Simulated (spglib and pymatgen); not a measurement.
The cell below is in an arbitrary setting: basis, origin, orientation and order of atoms are not standard.

```
SbIrS
1.0
   -0.14449    -4.75548     3.77654
   -0.38393    -5.32986    -6.72612
    3.95325    -7.61975     0.32659
Ir S Sb
4 4 4
Cartesian
  0.16987  -9.14392  -2.09130
  2.23876 -10.33331   1.60488
  0.46376  -6.53280   1.43750
  2.15551 -12.82855  -1.76994
  1.22810  -7.36020  -3.43622
  0.40898  -4.16145  -1.71729
  2.47511  -6.72883   0.01400
  1.20469 -11.07714  -3.23242
  0.46614  -4.02434   0.78980
  3.16785 -13.74960  -3.96965
  3.14268 -14.79261  -0.39886
  2.34897  -9.13630  -0.69010
```

Question: Find the space group, the conventional cell and the occupied Wyckoff positions.

Answer: Cubic, point group 23, Pearson symbol cP12; the primitive cell holds 12 atoms. Sites, in one of the equivalent choices of origin:

Space group P2₁3 (No. 198); a = b = c = 6.0743 Å, α = β = γ = 90.00°

| atom | site | symmetry | x | y | z |
|---|---|---|---|---|---|
| Sb | 4a | .3. | 0.3779 | 0.3779 | 0.3779 |
| Ir | 4a | .3. | 0.0118 | 0.0118 | 0.0118 |
| S | 4a | .3. | 0.6166 | 0.6166 | 0.6166 |

Coordinates from mp-8630 of the Materials Project (computed, not measured). Analysis: spglib and pymatgen, 0.01 Å.
